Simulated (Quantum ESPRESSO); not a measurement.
Field gradients of Rb3BiBr6 from a PBE PAW density (pw.x of a modified build of Quantum ESPRESSO, JTH datasets) with the all-electron reconstruction of Petrilli and co-workers, 20 Ha, k-mesh 3×3×3 through Γ:

```xyz
10
Lattice="0.0000 6.1221 6.1221 6.1221 0.0000 6.1221 6.1221 6.1221 0.0000" Properties=species:S:1:pos:R:3 pbc="T T T"
Rb     9.1831     9.1831     9.1831
Rb     3.0610     3.0610     3.0610
Rb     6.1221     6.1221     6.1221
Bi     0.0000     0.0000     0.0000
Br     2.8675     6.1221     6.1221
Br     9.3767     6.1221     6.1221
Br     6.1221     2.8675     6.1221
Br     6.1221     9.3767     6.1221
Br     6.1221     6.1221     2.8675
Br     6.1221     6.1221     9.3767
```
The geometry is a computed Materials Project entry, not a measured one. It is Rb3BiBr6 in Fm-3m; whether this form has been observed was not checked. Stability against distortions was not tested.

Vzz is the sum of three terms, each taken along its main axis: the smooth valence density, the ions (nucleus and frozen core) with the augmentation charges of all other spheres, and the all-electron minus smooth density in the atom's own sphere. The split hangs on the datasets.  Cores are frozen. Against all-electron runs on small test molecules, this scheme's |Vzz| missed by −5 % on Br.

```tsv
site	smooth valence density	ions and other spheres	own sphere	Vzz (a.u.)
Br (atoms 5, 6, 7, 8, 9, 10)	-0.099	0.152	?	?
```

Fill in the missing entries.


- Br (atoms 5, 6, 7, 8, 9, 10), own sphere: 1.966
- Br (atoms 5, 6, 7, 8, 9, 10), Vzz (a.u.): 2.019
